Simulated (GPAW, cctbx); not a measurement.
## YZnIr: deformation density and structure factors from DFT

Aim: compute the bonding part of the density of YZnIr, find which reflections carry it, and see how it biases an ordinary refinement.

The start was made by putting kin elements into a known structure type; the compound need not exist, or be stable, in this form. All numbers below are calculated.

**1. Find the equilibrium geometry**

The density hangs on the geometry, so cell and atoms are relaxed first, with the symmetry held. The cutoff is set higher than for the density because stress converges slowly with plane waves.

Settings: GPAW 26.7.0, PBE, 570 eV, 5×3×3 k-points (along the axes of the calculation cell), Fermi–Dirac width 0.1 eV, BFGS to 0.03 eV/Å.

```text
cell
1.0
     3.752000000    0.000000000    0.000000000
     0.000000000    6.157000000    3.579500000
     0.000000000   -6.157000000    3.579500000
Ir Y Zn
3 3 3
Direct
0.000000000 0.339700000 0.663100000
0.000000000 0.663100000 0.339700000
0.500000000 0.990100000 0.990100000
0.500000000 0.406100000 0.997500000
0.500000000 0.592700000 0.592700000
0.500000000 0.997500000 0.406100000
0.000000000 0.748500000 0.001500000
0.000000000 0.254300000 0.254300000
0.000000000 0.001500000 0.748500000
```

```console
$ OMP_NUM_THREADS=1 mpirun -n 4 gpaw python run.py > gpaw.log
```

```text
BFGS:    0      -51.821684        0.796164
BFGS:    1      -51.857786        0.745225
BFGS:    2      -51.993593        0.402253
BFGS:    3      -52.000035        0.347924
...
BFGS:   15      -52.050595        0.094254
BFGS:   16      -52.051364        0.047672
BFGS:   17      -52.051706        0.029849
cell  3.9217 7.1338 7.1338  120.10 90.00 90.00
volume 172.671 A^3, largest force 0.030 eV/A, largest stress 0.15 GPa
```

After 17 steps the volume has changed by +4.4 % and the energy by -0.230 eV; the largest stress left is 0.15 GPa. It took 11 min on 4 cores of Arm Neoverse V1 (shared host), peak memory 1.7 GiB.

Relaxed structure: Amm2 (no. 38), a = 3.9217 Å, b = 12.3623 Å, c = 7.1232 Å, α = 90.00°, β = 90.00°, γ = 90.00°.

| atom | mult. | x | y | z |
| --- | --- | --- | --- | --- |
| Ir1 | 4 | 0 | 0.1671 | 0.5006 |
| Ir2 | 2 | 1/2 | 0 | 0.0004 |
| Y1 | 4 | 1/2 | 0.2966 | 0.2973 |
| Y2 | 2 | 1/2 | 0 | 0.4076 |
| Zn1 | 4 | 0 | 0.1228 | 0.1244 |
| Zn2 | 2 | 0 | 0 | 0.7539 |

**2. The all-electron density**

X-rays see the whole electron density, so the PAW density is rebuilt with its core regions. Subtracting spherical free atoms from the same code cancels the cores and leaves the deformation density Δρ, the part due to bonding.

Settings: PBE, 450 eV, 6×4×4 k-points (along the axes of the calculation cell), Fermi–Dirac width 0.1 eV; primitive cell of 9 atoms.

```console
$ OMP_NUM_THREADS=1 mpirun -n 4 gpaw python run.py > gpaw.log
```

```text
|iter:   1|       0s |  -54.433764 | +0.49 |       |
|iter:   2|       4s |  -53.428946 | -0.62 | -1.25 |
|iter:   3|       8s |  -51.790262 | -0.43 | -1.33 |
...
|iter:  14|      51s |  -51.759529c| -6.58 | -5.09c|
|iter:  15|      55s |  -51.759528c| -7.16 | -5.51c|
|iter:  16|      57s |  -51.759529c| -7.63c| -5.82c|
```

```text
grid (40, 70, 70)  electrons 438.000  moved by bonding 1.747 e
deformation density beyond 0.5 A of the nuclei: max 0.132, min -0.130 e/A^3
atom        x       y       z   Voronoi charge  moment
Ir1    0.0000  0.6678  0.3343     -0.376       0.00
Ir2    0.0000  0.3335  0.6657     -0.376       0.00
Ir3    0.5000  0.0004  0.0000     -0.354       0.00
Y 4    0.5000  0.5939  0.5933      0.192       0.00
Y 5    0.5000  0.4075  0.0000      0.193       0.00
Y 6    0.5000  0.0007  0.4067      0.192       0.00
Zn7    0.0000  0.2472  0.2456      0.177       0.00
Zn8    0.0000  0.7539  0.0000      0.176       0.00
Zn9    0.0000  0.0016  0.7544      0.177       0.00
mean inner potential of superposed free atoms 24.473 V
total magnetic moment 0.000 muB
```

Deformation density in a plane through the shortest contact of the Ir atom at the origin, in 0.01 e/Å³ (clipped at ±99); x from -1.6 to 4.2 Å, y from 2.4 down to -2.4 Å:

```text
  3  -2  -8   .   .  -6  -2  -1  -2  -3   2   2  -3  -4  -3  -2
  2  -1  -6  -8  -7  -4  -1  -1  -1  -3  -3  -3  -3  -2  -1  -1
  1   0  -1   0   1   1   1   0   0  -1  -1  -1   0   0   1   0
  1   1   2   3   3   2   1   1   0  -1  -1  -1   0   1   1   0
  1   1   1   2   1   2   0   1   1  -1  -4  -5  -3   0   1   0
  2   2   2  13   .   9   2   2   2  -5  -6   .  -6  -3   0  -1
  2   2   0   .   .   .   1   2   2  -6   .   .   .  -5  -1  -1
  2   4   4   2   .  10   5   2   1  -5  -6   .  -6  -4  -1  -1
  1   5   7   6   1   2   1   2   1  -2  -5  -5  -3   0   0   0
 -1   3   5   5   3   2   2   1   1   1   1   3   3   2   1   0
 -2   0   1   2   2   2   1   1   1   1   2   1   1   0   1   1
  .  -1  -3  -1   0   0   0   1   2   2   4   4   2   4   0   2
  .   0  -5  -3  -1  -1   0   1   2   1   5   .   .   2   1   3
```

Atoms in or within 0.15 Å of the plane: Ir (0.0, 0.0), Zn (2.6, 0.0) Å. Dots mark points within about 0.45 Å of a nucleus; large values next to them are atomic features.

Ir gains most (-0.37 e) and Y loses most (+0.19 e), in averages over each element's sites, as electronegativity suggests. Along the shortest contact from the Ir atom at the map's origin, Ir–Zn at 2.63 Å, Δρ is +0.03 e/Å³ at the midpoint: little piles up between the atoms. At the midpoints of other shortest contacts it is +0.06 (Ir–Y, 2.90 Å), 0.00 (Zn–Zn, 3.04 Å) and -0.01 (Y–Zn, 3.15 Å) e/Å³. Point values carry grid noise of about 0.01 e/Å³. The run needed 16 iterations, 72 s.

**3. From the density to structure factors**

The Fourier components of Δρ, added to those of the free atoms, give the static X-ray structure factors; the Mott–Bethe relation turns them into the Fourier components V of the potential that fast electrons feel.

```text
static structure factors of the conventional cell: F in electrons, V (Mott-Bethe) in volts
   h  k  l      d  |F| table  |F| free   |F| DFT   change   |V| free  |V| DFT  change %
   0  2  0  6.1811    10.321    10.308    10.056   -0.252     0.273    0.146    -46.7
   0  1  1  6.1719    11.820    11.807    11.564   -0.243     0.249    0.126    -49.4
   1  0  0  3.9217    99.596    99.394    99.361   -0.032     0.124    0.130      5.3
   0  3  1  3.5669   285.660   285.501   286.992    1.491     3.990    3.737     -6.4
   0  0  2  3.5616   284.624   284.465   285.953    1.488     3.969    3.717     -6.4
   1  2  0  3.3114   178.740   178.626   179.649    1.023     2.282    2.133     -6.5
   1  1  1  3.3100   177.242   177.128   178.147    1.019     2.259    2.111     -6.6
   0  4  0  3.0906    66.513    66.599    66.727    0.128     1.942    1.926     -0.8
   0  2  2  3.0860    62.328    62.417    62.531    0.115     1.871    1.857     -0.8
   1  3  1  2.6387   276.634   276.383   276.155   -0.228     5.734    5.757      0.4
   1  0  2  2.6366   276.640   276.387   276.154   -0.233     5.732    5.756      0.4
   1  4  0  2.4274   412.147   411.624   411.180   -0.444     7.160    7.195      0.5
   1  2  2  2.4252   416.238   415.708   415.256   -0.452     7.219    7.254      0.5
   0  5  1  2.3358   192.064   191.571   191.163   -0.408     3.889    3.919      0.8
```

The largest X-ray change is +1.49 e on 031, 0.5 % of |F|. For electrons V goes as (Z − F)/g², so a change of F counts against Z − F, which is small at low angle and wherever the atoms' terms cancel: |V| of 011 moves by -49.4 % (0.25 to 0.13 V) against -2.1 % in |F|. The last three rows still change by up to 0.45 e; the table stops while the angles are still low. The tabulated Hartree–Fock atoms differ from the free DFT atoms by up to 0.53 e, so the choice of reference atom matters too.

**4. How cheap can the run be?**

Cutoff and k-mesh: one is changed at a time, to find what the result needs.

```
         run  ΔF 031 (e)  ΔF 002 (e)  ΔF 120 (e)  q(Ir) (e)  moved (e)     time
450 eV 6×4×4      +1.491      +1.488      +1.023     -0.369      1.747     72 s
250 eV 6×4×4      +1.459      +1.456      +1.002     -0.364      1.768     36 s
350 eV 6×4×4      +1.489      +1.486      +1.023     -0.367      1.744     53 s
750 eV 6×4×4      +1.489      +1.487      +1.021     -0.369      1.758  2.5 min
450 eV 2×1×1      +1.652      +1.658      +0.840     -0.363      1.859     16 s
450 eV 3×2×2      +1.398      +1.395      +1.059     -0.363      1.753     24 s
```

Within 0.03 e of the base on all three: 350 eV 6×4×4 and 750 eV 6×4×4; the cheapest takes 0.74 of the base's time. The largest error, 0.183 e, comes with 450 eV 2×1×1. Times are from shared hosts.

**5. What a spherical-atom refinement makes of it**

Routine crystallography fits spherical atoms. To see the bias, intensities are simulated from tabulated atoms plus the DFT change ΔF, so that bonding alone can misfit (7924 reflections of the full sphere, merged to the counts below, to 0.45 Å, 0.5 % proportional noise plus counting noise, assumed isotropic U as listed, Δρ smeared by the mean U) and refined with cctbx over different ranges.

| range | data | R1 | GooF | U Ir1 (true 0.0071) | U Ir2 (true 0.0071) | U Y1 (true 0.0092) | U Y2 (true 0.0092) | largest shift (Å) | Δρ max, min (e/Å³) |
| --- | --- | --- | --- | --- | --- | --- | --- | --- | --- |
| all data | 2206 | 0.0073 | 0.94 | 0.0071 | 0.0071 | 0.0092 | 0.0092 | 0.0004 | 0.73, -0.56 |
| low resolution, d > 0.84 | 380 | 0.0043 | 0.94 | 0.0071 | 0.0070 | 0.0093 | 0.0093 | 0.0011 | 0.25, -0.22 |
| high order, d < 0.75 | 1687 | 0.0092 | 0.93 | 0.0071 | 0.0071 | 0.0091 | 0.0092 | 0.0005 | 0.54, -0.60 |
| occupancies free, d > 0.7 | 625 | 0.0048 | 0.95 | 0.0071 | 0.0071 | 0.0092 | 0.0092 | 0.0008 | 0.37, -0.30 |

With all data GooF is 0.94, so at this noise the bonding hardly shows; the top residual peak lies 1.66 Å from Zn and 2.07 Å from Ir. No U is off by more than 3 s.u. at low resolution. With Ir1 held at 1 and the scale free, the other occupancies refine to Ir2 1.000(0.001), Y1 1.000(0.002), Y2 1.000(0.003) and Zn1 1.000(0.002), within three s.u. of full.

**6. Answer**

Bonding moves 1.75 e in the primitive cell of YZnIr and changes the structure factors of the conventional cell in the table above by at most 1.49 e (031, 0.5 %), and among reflections above 2 % of the strongest by up to 2.4 % (020). The shortest bond, Ir–Zn, has Δρ = +0.03 e/Å³ at its midpoint. Within 0.03 e of the base on all three: 350 eV 6×4×4 and 750 eV 6×4×4; the cheapest takes 0.74 of the base's time. The largest error, 0.183 e, comes with 450 eV 2×1×1. With all data GooF is 0.94, so at this noise the bonding hardly shows. Limits: static density, frozen cores, no spin–orbit coupling.

[Outputs are excerpts: Python notices, other lines and further rows are left out; steps that failed or that the build refused (PBEsol, TPSS) are not shown.]

[Logs are printed without paths, hosts, clocks, repeated set-up lines and the standing remarks that a program may print on its own settings, such as how far it seeks lower states.]
